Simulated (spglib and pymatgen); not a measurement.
Space group P4/nmm, origin choice 1 (No. 129); a = 3.8371 Å, b = 3.8371 Å, c = 7.9019 Å, α = 90.00°, β = 90.00°, γ = 90.00°

```csv
atom,site,symmetry,x,y,z
Ho,2c,4mm,0.5000,0.0000,0.2733
S,2a,-4m2,0.0000,0.0000,0.0000
S,2c,4mm,0.0000,0.5000,0.3684
```

All S atoms are moved by 0.15 Å along [100], the rest is kept.

**Question.** Give the symmetry of the changed crystal and its independent sites.

**Answer.** Orthorhombic, point group mm2 (order 4, from 16), Pearson symbol oP6. (No energy is implied.) Sites in one of the equivalent settings:

Space group Pmn2₁ (No. 31); a = c = 3.837 Å, b = 7.902 Å, α = β = γ = 90.00°

| atom | site | symmetry | x | y | z |
|---|---|---|---|---|---|
| Ho | 2a | m.. | 0.0000 | 0.2733 | 0.5000 |
| S | 2a | m.. | 0.0000 | 0.0000 | 0.0391 |
| S | 2a | m.. | 0.5000 | 0.3684 | 0.0391 |

The structure is the DFT-relaxed one (GGA, GGA+U or r2SCAN) of Materials Project entry mp-1018727. Analysis: spglib and pymatgen, 0.01 Å.
